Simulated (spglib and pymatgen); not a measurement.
# Ba2Na(NiO2)3: one structure

Space group Fmmm (No. 69); a = 8.234 Å, b = 11.406 Å, c = 14.753 Å, α = β = γ = 90.00°

| atom | site | symmetry | x | y | z |
|---|---|---|---|---|---|
| Na | 8i | mm2 | 0.0000 | 0.0000 | 0.3360 |
| Ba | 8f | 222 | 0.2500 | 0.2500 | 0.2500 |
| Ba | 8h | m2m | 0.0000 | 0.2349 | 0.0000 |
| Ni | 16n | .m. | 0.1428 | 0.0000 | 0.1450 |
| Ni | 8g | 2mm | 0.2994 | 0.0000 | 0.0000 |
| O | 32p | 1 | 0.2827 | 0.1103 | 0.0944 |
| O | 16m | m.. | 0.0000 | 0.1117 | 0.1932 |

### Question
Which lines does a powder of this crystal give with Co Kα radiation (λ = 1.79026 Å)?

### Answer
Simulated powder pattern, Co Kα, λ = 1.79026 Å (kinematic, ideal powder, no thermal factors, no anomalous dispersion; the 30 strongest lines at most, above 1 %, up to 2θ = 90°):

```tsv
2θ (°)	d (Å)	I/Imax (%)	hkl
16.93	6.083	4.6	(111)
26.13	3.960	12	(113)
28.09	3.688	9.0	(004)
28.83	3.595	17	(202)
33.60	3.097	54	(024)
34.23	3.041	100	(222)
36.59	2.852	28	(040)
36.94	2.825	6.6	(133)
44.87	2.346	13	(313)
46.71	2.258	5.9	(026)
46.76	2.256	10	(044)
47.24	2.234	22	(242)
50.18	2.111	13	(206)
51.55	2.059	5.2	(400)
52.40	2.028	7.6	(333)
53.76	1.980	23	(226)
55.07	1.936	13	(420)
58.08	1.844	6.8	(008)
59.73	1.798	12	(404)
63.97	1.690	6.4	(064)
64.37	1.681	12	(262)
65.60	1.652	11	(353)
70.63	1.549	9.4	(048)
72.12	1.521	16	(444)
77.78	1.426	5.6	(080)
78.64	1.413	9.1	(266)
79.72	1.397	5.1	(460)
83.11	1.349	7.3	(2 2 10)
84.18	1.335	7.5	(428)
85.96	1.313	5.7	(622)
```

The structure is the DFT-relaxed one (GGA, GGA+U or r2SCAN) of Materials Project entry mp-19397. Worked out with spglib and pymatgen to 0.01 Å.
